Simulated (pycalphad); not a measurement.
CALPHAD calculation (pycalphad, COST 507 light-alloy database (1999)), 1 atm. No gas phase is included, though pure Zn would boil below 1250 K. The database dates from 1999; later assessments differ in places, in temperatures and in the compounds included. Phase fractions are per mole of atoms.

Question: Give the equilibrium state of Zn-9.784Cr (wt.%) at 650 K.

Answer: CRZN13, fraction 0.948, with 5.8 Cr wt.%; BCC_A2, fraction 0.052, with 99.99 Cr wt.%.

Question: Give the equilibrium state of Zn-9.784Cr (wt.%) at 1250 K.

Answer: 
```
T = 1250.00 K, P = 101325 Pa, N = 1 mol of atoms
G = -78366 J/mol, H = 37707 J/mol, S = 92.86 J/(mol K)  (SER reference)
chemical potentials (J/mol): Zn -82006, Cr -51669
phase             fraction      x(Zn)      x(Cr)
LIQUID              0.9512     0.9251     0.0749
BCC_A2              0.0488   3.58e-05     1.0000
```

Database names, with the compositions (at.%) that they take in these runs: CRZN13: Zn 93 Cr 7. BCC_A2 is bcc.
